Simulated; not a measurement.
Checking a run of the unnamed code on ZrS2 (Pa-3, 12 atoms in the cell). The aim is a self-consistent single point with DFT, PBE, plane waves, default PAW files.

Cell that was meant: a = 6.2245 Å, b = 6.2245 Å, c = 6.2245 Å, α = 90.00°, β = 90.00°, γ = 90.00°.

Part of the input:

Input for the unnamed code:
```yaml
    - { symbol: S, position: [0.11490000, 0.88510000, 0.38510000] }
    - { symbol: S, position: [0.38510000, 0.11490000, 0.88510000] }
    - { symbol: S, position: [0.88510000, 0.38510000, 0.11490000] }
basis:
  ecutwfc: 9.2 Ry
kpoints:
  mp_grid:
    grid: [5, 5, 5]
```

Log, with long lists cut:

```
   [... lines left out ...]
Symmetry: 24 space group operations
Space group: Pa-3 (ITA 205), of the structure as read, at distance tolerance 6.2e-5 Å
k-points: 11 of 125
Initial density: superposition of atomic densities (neutral atoms: chi_scale 0, normalization atom), corrected by the library's trained network
Initial wavefunctions: pseudopotential atomic-orbital guess
Eigensolver: davidson
Functional: x = pbe(κ = 0.804, μ = 0.2195149727645171), c = pbe(β = 0.06672455060314922)
SCF iter   1: F=—  HF=-23897.115826 eV  |F-HF|=—  |Δ(HF+E_count)|=         —  Δρ=9.86e-2  dr2=1.87e1  ethr=1.77e-3  ⟨swp⟩=5.5  Hψ=2589  notcnv=0
all-band conjugate gradients solve this SCF's bands
preconditioner: auto → Kerker (q_TF=auto, 2.340 Å⁻¹)
SCF iter   2: F=—  HF=-23891.698114 eV  |F-HF|=—  |Δ(HF+E_count)|=    5.42e0  S|Δr|=    0.00e0  Δρ=5.44e-2  dr2=5.14e0  ethr=1.77e-3  ⟨swp⟩=2.1  Hψ=1381  notcnv=0  defer=39
   [... lines left out ...]
SCF iter   7: F=—  HF=-23889.396004 eV  |F-HF|=—  |Δ(HF+E_count)|=   7.47e-7  S|Δr|=    0.00e0  Δρ=1.61e-5  dr2=6.68e-7  ethr=1.33e-8  ⟨swp⟩=2.0  Hψ=925  notcnv=0  defer=39
SCF iter   8: F=—  HF=-23889.396004 eV  |F-HF|=—  |Δ(HF+E_count)|=   1.87e-7  S|Δr|=    0.00e0  Δρ=7.95e-6  dr2=1.42e-7  ethr=1.04e-10  ⟨swp⟩=9.4  Hψ=2241  notcnv=0
SCF iter   9: F=-23889.396004 eV  HF=-23889.396004 eV  |F-HF|=3.80e-9  |Δ(HF+E_count)|=   2.44e-9  S|Δr|=    0.00e0  Δρ=2.56e-6  dr2=1.10e-8  ethr=1.04e-10  ⟨swp⟩=3.0  Hψ=1587  notcnv=0
SCF 1 converged in 9 iterations: F = -23889.396004 eV  dr2 = 1.10e-8
Stability not checked (fill_not_monotonic)
Free energy (F): -23889.396004 eV
Internal energy: -23889.395926 eV  (E = F + TS)
E sigma→0 (E₀):  -23889.395978 eV
Entropy (-TS):   -0.000078 eV (-0.007 meV/atom)
Fermi energy:    10.592144 eV
--- Forces (eV/Å), atoms counted from 1 ---
  atom   1  Zr     0.00000000    -0.00000000     0.00000000
  atom   2  Zr     0.00000000    -0.00000000     0.00000000
  atom   3  Zr     0.00000000    -0.00000000     0.00000000
   [... lines left out ...]
  atom  12  S     -1.17147015    -1.17147015     1.17147015
--- Stress (GPa, compression-positive) ---
        5.912461      -0.000000       0.000000
       -0.000000       5.912461       0.000000
        0.000000       0.000000       5.912461
  P = ⅓ Tr σ = 5.9125 GPa (59.125 kbar)
  The stress holds the Pulay correction. Without it, at fixed plane waves, as pw.x and ABINIT print it: P = -119.3219 GPa
```

Problem. Can these results be used? Check the input.

Solution. The run is not sound. The fault is a basis or grid far too coarse for these potentials. Far below the cutoff that the potentials were made for, the basis cannot represent the orbitals near the nuclei, and energies, forces and above all the stress go wrong. To fix it, restore the cutoff that the potentials need and check convergence. The run converged in 9 iterations without an error; against the sound input the free energy rises by 6.28 eV/atom, the pressure goes from 3.73 to 5.91 GPa and the largest force goes from 1.786 to 2.029 eV/Å. At a fixed set of plane waves, without the program's Pulay estimate, the pressure is -119.32 GPa against 3.71 GPa.

An input that runs soundly differs in these lines (not the only fix; some lines may just follow from the change or write a value another way):
```diff
-basis:
-  ecutwfc: 9.2 Ry
```

With that input, the run converged in 6 iterations: free energy E − TS (on the zero of these files) -23964.8104 eV; Fermi level (on the code's own zero) 10.15 eV; pressure 3.73 GPa; largest force (vector length) 1.786 eV/Å (DFT, PBE, plane waves, default PAW files).

On the sound input: the starting cell was generated: these elements placed on a structure prototype, without a prior relaxation; it need not be a known phase or ordering of this composition. Its lattice was rescaled by a random factor within 2.5 % of one. With a pressure of about 4 GPa the cell is away from its equilibrium volume at this level. Forces in this geometry exceed 1 eV/Å. The unnamed code's pressure includes its estimate of the finite-basis (Pulay) stress.
